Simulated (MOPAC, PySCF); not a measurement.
C₃H₄O, SMILES `C1[C@@H]2O[C@H]12`, neutral singlet in the gas phase. 

Cartesian coordinates (Å):
```xyz
8

C      0.8313    -0.2187    -0.1795
C     -0.5856    -0.5781     0.1297
O     -1.1804     0.2421    -0.8813
C     -0.2419     0.7959     0.0466
H      1.1960    -0.3711    -1.1905
H      1.5501    -0.3500     0.6222
H     -1.1357    -1.1713     0.8362
H     -0.4289     1.6537     0.6655
```
Charge 0, spin multiplicity 1.

All levels are single points at this geometry (M06-2X/def2-TZVP); Pople sets use spherical d functions. Orbital energies aren't observables, and empty levels follow the basis.

PM3 in MOPAC gives gap (eV) = 12.17.

Task: Estimate the gap (eV) from each of these levels: B3LYP-D3(BJ)/def2-TZVP in PySCF; M06-2X/def2-TZVP in PySCF; B3LYP/3-21G in PySCF; BP86/6-31G* in PySCF; M06-2X/6-31G* in PySCF; PBE/6-31G* in PySCF; SVWN5/6-31G* in PySCF; AM1 in MOPAC.

Result: 
| level | gap (eV) |
|---|---|
| B3LYP-D3(BJ)/def2-TZVP in PySCF | 7.86 |
| M06-2X/def2-TZVP in PySCF | 10.64 |
| B3LYP/3-21G in PySCF | 8.19 |
| BP86/6-31G* in PySCF | 5.93 |
| M06-2X/6-31G* in PySCF | 11.18 |
| PBE/6-31G* in PySCF | 5.92 |
| SVWN5/6-31G* in PySCF | 5.84 |
| AM1 in MOPAC | 12.00 |
